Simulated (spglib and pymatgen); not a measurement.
This cell was written in a non-standard basis with a shifted origin.

```xyz
20
Lattice="3.0160 1.7507 3.9038 -7.3529 -0.2208 5.7797 8.7948 -2.3102 1.2604" Properties=species:S:1:pos:R:3 pbc="T T T"
Cr    -3.7031     0.7557     8.1490
Cr    -0.8137    -1.2747     6.8273
Cr    -1.5347    -0.0093     3.3073
Cr     4.3707    -0.2890     5.8894
Dy     7.1591    -0.7540     7.3207
Dy     2.1894    -1.1556     7.8307
Dy    -0.8009     0.3568     9.7278
Dy     1.5823     0.1760     4.4581
O     -1.7515    -0.7410     5.1557
O      7.4769    -1.5877     2.7192
O      4.7977    -1.4731     7.4434
O      0.1809    -0.9909     3.1869
O      3.9438     0.8951     4.3354
O      3.2606    -0.8872     9.7600
O      8.1758    -0.7099     5.2951
O      5.5446    -1.3379     4.6880
O      0.5657     0.1318     6.4837
O      2.9141    -0.8825     2.4185
O      2.8113    -1.4462     5.4564
O     -1.8720     0.0884     7.7984
```

Task: What is the symmetry of this crystal? Give space group, standard cell and sites.

Result: Orthorhombic, point group mmm, Pearson symbol oP20; the primitive cell holds 20 atoms. Sites, in one of the equivalent choices of origin:

Space group Pnma (No. 62); a = 5.536 Å, b = 7.541 Å, c = 5.235 Å, α = β = γ = 90.00°

| atom | site | symmetry | x | y | z |
|---|---|---|---|---|---|
| Dy | 4c | .m. | 0.0682 | 0.2500 | 0.9811 |
| Cr | 4b | -1 | 0.0000 | 0.0000 | 0.5000 |
| O | 8d | 1 | 0.1975 | 0.5557 | 0.1927 |
| O | 4c | .m. | 0.4633 | 0.2500 | 0.1090 |

Structure: Materials Project mp-19381, relaxed with DFT. (spglib and pymatgen; tolerance 0.01 Å.)
